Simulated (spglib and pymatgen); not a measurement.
Sr(SnAu)2 in P4/nmm

Space group P4/nmm, origin choice 1 (No. 129); a = 4.688 Å, b = 4.688 Å, c = 11.441 Å, α = 90.00°, β = 90.00°, γ = 90.00°

```
atom  site  symmetry       x       y       z
----  ----  --------  ------  ------  ------
Sr      2c       4mm  0.0000  0.5000  0.2617
Sn      2a      -4m2  0.0000  0.0000  0.0000
Sn      2c       4mm  0.5000  0.0000  0.3713
Au      2b      -4m2  0.5000  0.5000  0.5000
Au      2c       4mm  0.5000  0.0000  0.1373
```

In the conventional cell, repeated periodically, the Au atom at (0.5000, 0.5000, 0.5000) of the first cell is replaced by Sc; no atom relaxes.

Question: Which space group has the crystal after this change?

Answer: Tetragonal, point group -42m (order 8, from 16), Pearson symbol tP10. Geometry alone; nothing is said of energy. Sites in one of the equivalent settings:

Space group P-4m2 (No. 115); a = b = 4.6879 Å, c = 11.4413 Å, α = β = γ = 90.00°

```csv
atom,site,symmetry,x,y,z
Sr,2g,2mm.,0.0000,0.5000,0.2617
Sn,1a,-4m2,0.0000,0.0000,0.0000
Sn,1b,-4m2,0.5000,0.5000,0.0000
Sn,2g,2mm.,0.5000,0.0000,0.3713
Au,1d,-4m2,0.0000,0.0000,0.5000
Sc,1c,-4m2,0.5000,0.5000,0.5000
Au,2g,2mm.,0.5000,0.0000,0.1373
```

Coordinates from mp-1078411 of the Materials Project (computed, not measured). Analysis: spglib and pymatgen, 0.01 Å.
